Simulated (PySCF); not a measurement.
Gas-phase reaction: HNC + CH3CN = C3H4 (propyne) + N2

Energies from PySCF, thermal terms from the rigid-rotor harmonic-oscillator model, ideal gas at 1 bar. Table values come from the NASA 1993 polynomials. † marks an energy on the PBE0/def2-TZVP geometry and frequencies; other levels use their own. MP2 and CCSD(T) freeze the core. 6-31G* has spherical d functions here. All species are closed-shell singlets. MP2 isn't extrapolated to the basis-set limit. CCSD(T) isn't extrapolated to the basis-set limit. The table's entry may be an old estimate for HNC, CH3CN (not checked at source).

| level | ΔH°(298 K), kJ |
|---|---|
| table | -74.3 |
| CCSD(T)/def2-SVP† | ___ |
| HF/6-31G* | ___ |
| MP2/def2-SVP† | -85.8 |
| MP2/def2-TZVPP† | -86.4 |
| PBE0/def2-QZVP† | ___ |
| PBE0/def2-TZVP | -75.4 |
| LDA/def2-TZVP† | ___ |
| ωB97M-V/def2-TZVP† | -69.1 |

Task: Complete the blanks.

Result: 
- CCSD(T)/def2-SVP†, ΔH°(298 K), kJ: -77.2
- HF/6-31G*, ΔH°(298 K), kJ: -66.5
- PBE0/def2-QZVP†, ΔH°(298 K), kJ: -73.4
- LDA/def2-TZVP†, ΔH°(298 K), kJ: -69.6
